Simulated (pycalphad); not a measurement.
**Phase fractions of Al-3.63Mn-2.55Fe (at.%)**

All values are pycalphad results on the COST 507 light-alloy database (1999) (1 atm), not direct measurements. These are 1990s assessments: newer ones move some temperatures and phases. Amounts are mole fractions of atoms. Diffusion is slow at the low end, where real alloys seldom reach equilibrium.

```json
[
 {"T (K)": "1175", "liquid": "1.000", "AL13FE4": "-", "AL6MN": "-", "fcc": "-"},
 {"T (K)": "1100", "liquid": "0.984", "AL13FE4": "0.016", "AL6MN": "-", "fcc": "-"},
 {"T (K)": "1025", "liquid": "0.805", "AL13FE4": "0.044", "AL6MN": "0.151", "fcc": "-"},
 {"T (K)": "950", "liquid": "0.623", "AL13FE4": "-", "AL6MN": "0.377", "fcc": "-"},
 {"T (K)": "875", "liquid": "-", "AL13FE4": "-", "AL6MN": "0.426", "fcc": "0.574"},
 {"T (K)": "800", "liquid": "-", "AL13FE4": "-", "AL6MN": "0.430", "fcc": "0.570"},
 {"T (K)": "725", "liquid": "-", "AL13FE4": "-", "AL6MN": "0.432", "fcc": "0.568"},
 {"T (K)": "650", "liquid": "-", "AL13FE4": "-", "AL6MN": "0.432", "fcc": "0.568"},
 {"T (K)": "575", "liquid": "-", "AL13FE4": "-", "AL6MN": "0.433", "fcc": "0.567"},
 {"T (K)": "500", "liquid": "-", "AL13FE4": "-", "AL6MN": "0.433", "fcc": "0.567"}
]
```

Database names, with the compositions (at.%) that they take in these runs: AL13FE4: Al 76 Fe 19 Mn 4; AL6MN: Al 86 Mn 8-10 Fe 5.
